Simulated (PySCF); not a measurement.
Gas-phase reaction: InF3 + 2 H2 ⇌ InH + 3 HF

Computed with PySCF and rigid-rotor harmonic-oscillator thermochemistry at 1 bar. † marks an energy on the PBE0/def2-TZVP geometry and frequencies; other levels use their own. CCSD(T) freezes the core. All species are closed-shell singlets. B3LYP is the form with VWN-RPA correlation. In: scalar-relativistic def2 core potential, no spin-orbit coupling. InH: computed as isolated molecules; such fragments, hydroxides, amides, oligomers or adducts are transient or little studied in the gas. CCSD(T) isn't extrapolated to the basis-set limit; its ΔH°(298 K) is 135.6 kJ in def2-SVP and 111.4 kJ in def2-TZVPP. The harmonic model lacks anharmonicity and excited electronic states, which grow with temperature; levels with a mode under 35 cm⁻¹ are left out.

ΔH° and ΔS° at 298 K: B3LYP/def2-TZVP† 128 kJ, 158 J/K; CCSD(T)/def2-TZVPP† 111 kJ, 158 J/K; M06-2X/def2-TZVP† 160 kJ, 158 J/K; PBE/def2-SVP 161 kJ, 155 J/K; r2SCAN/def2-TZVP† 172 kJ, 158 J/K; LDA/def2-TZVP† 135 kJ, 158 J/K.

**Question.** With the heat capacities included, give log10 K (1 bar) at 600, 1000, 1200, 1400, 1600 K from B3LYP/def2-TZVP†, CCSD(T)/def2-TZVPP†, M06-2X/def2-TZVP†, PBE/def2-SVP, r2SCAN/def2-TZVP†, LDA/def2-TZVP†.

**Answer.** 
| T (K) | B3LYP/def2-TZVP† | CCSD(T)/def2-TZVPP† | M06-2X/def2-TZVP† | PBE/def2-SVP | r2SCAN/def2-TZVP† | LDA/def2-TZVP† |
|---|---|---|---|---|---|---|
| 600 | -3.0 | -1.6 | -5.8 | -6.0 | -6.9 | -3.6 |
| 1000 | 1.2 | 2.0 | -0.5 | -0.7 | -1.2 | 0.8 |
| 1200 | 2.2 | 2.9 | 0.8 | 0.6 | 0.2 | 1.9 |
| 1400 | 2.9 | 3.5 | 1.7 | 1.5 | 1.2 | 2.6 |
| 1600 | 3.4 | 3.9 | 2.3 | 2.1 | 1.9 | 3.1 |
